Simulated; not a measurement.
Species: MoF2, charge 0, multiplicity 5. The spin state was set by rule; other spins were not relaxed. 
Structure (B3LYP-D3(BJ)/def2-TZVP minimum search):
```
Mo
F 1 1.8819
F 1 1.8819 2 135.42
```
Charge 0, spin multiplicity 5.

Wanted: atomisation energy (electronic, to ground-state atoms), in kcal/mol. Cores are frozen in the correlated levels unless marked. UHF or UKS for open shells. Spin-orbit coupling is left out. Frozen are the shells of the preceding noble gas and the d and f shells that filled before the atom's block. In def2 rows, elements after Kr have scalar-relativistic effective core potentials. The coupled-cluster limit lacks core correlation, which all-electron functionals hold. CBS(X,Y): correlation extrapolated as X^-3; Hartree-Fock from the larger set. [CCSD(T)-MP2]/basis is that difference in the basis named.

```
level                                                                 program  atomisation energy (kcal/mol)
-------------------------------------------------------------  --------------  -----------------------------
revPBE-D4/def2-TZVPD                                          unnamed + dftd4                          237.4
r2SCAN-D4/def2-TZVPD                                          unnamed + dftd4                          233.8
B3LYP-D3(BJ)/def2-TZVPD                                       unnamed + dftd3                            [?]
PBE0-D3(BJ)/def2-TZVP                                         unnamed + dftd3                          226.1
BHLYP-D4/def2-TZVPD                                           unnamed + dftd4                          217.2
HSE06/def2-TZVPD                                                      unnamed                            [?]
LC-wPBE-D4/def2-TZVPD                                         unnamed + dftd4                            [?]
wB97X/def2-TZVPD                                                      unnamed                          248.6
RI-MP2/CBS(def2-TZVPPD,def2-QZVPPD)+[CCSD(T)-MP2]/def2-TZVPPD         unnamed                            [?]
```

**Question.** Complete the blanks.

**Answer.** 
- B3LYP-D3(BJ)/def2-TZVPD, atomisation energy (kcal/mol): 238.0
- HSE06/def2-TZVPD, atomisation energy (kcal/mol): 226.5
- LC-wPBE-D4/def2-TZVPD, atomisation energy (kcal/mol): 240.1
- RI-MP2/CBS(def2-TZVPPD,def2-QZVPPD)+[CCSD(T)-MP2]/def2-TZVPPD, atomisation energy (kcal/mol): 234.1
